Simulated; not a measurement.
System: Si$_{2}$H$_{4}$ (charge -1, doublet). 
Structure (B3LYP-D3(BJ)/def2-TZVP minimum search):
```
Si
H 1 1.5210
H 1 1.5210 2 99.10
Si 1 2.3435 2 105.33 3 -108.76
H 4 1.5210 1 105.33 2 180.00
H 4 1.5210 5 99.10 1 -108.76
```
Charge -1, spin multiplicity 2.

Basis-set convergence of Hartree-Fock and CCSD correlation energies (hartree) with the program. Valence correlation only, unless marked. UHF or UKS for open shells. No spin-orbit coupling. Non-relativistic.

```csv
basis,functions,E(HF),"E(corr, CCSD)"
def2-SVPD,80,-579.95971,-0.26089
def2-TZVPPD,164,…,…
```

Problem. Complete the blanks.

Solution. 
- def2-TZVPPD, E(HF): -580.16076
- def2-TZVPPD, E(corr, CCSD): -0.29965
